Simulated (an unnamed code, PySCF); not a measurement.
Two conformers of C2H6O2 (SMILES OCCO), B3LYP-D3(BJ)/def2-TZVP minima.
Conformer 1 (charge 0, multiplicity 1):
```xyz
10

O      1.6590    -0.4924     0.1317
C      0.7368     0.5840     0.1295
C     -0.6245     0.1534    -0.3699
O     -1.0979    -0.8471     0.5351
H      1.2323    -1.2199     0.6012
H      0.6318     1.0129     1.1345
H      1.1449     1.3529    -0.5282
H     -0.5311    -0.2541    -1.3823
H     -1.3040     1.0142    -0.3940
H     -1.8474    -1.3039     0.1424
```
Conformer 2 (charge 0, multiplicity 1, Z-matrix in Å and degrees):
```
C
H 1 1.0900
H 1 1.0996 2 107.60
O 1 1.4207 2 106.36 3 -119.21
H 4 0.9634 1 108.92 2 175.96
C 1 1.5238 2 109.59 3 119.32
H 6 1.0900 1 109.59 2 58.82
H 6 1.0996 7 107.60 1 -119.32
O 6 1.4207 7 106.36 8 -119.21
H 9 0.9634 6 108.92 7 175.96
```

No zero-point or thermal terms.

The values were computed with the unnamed code (Gaussian orbitals); PySCF for the dispersion terms.

Give the electronic energy of conformer 2 less that of conformer 1 at the level SVWN5/def2-TZVPP.

3.6 kcal/mol

The unnamed code is a program for electronic structure.
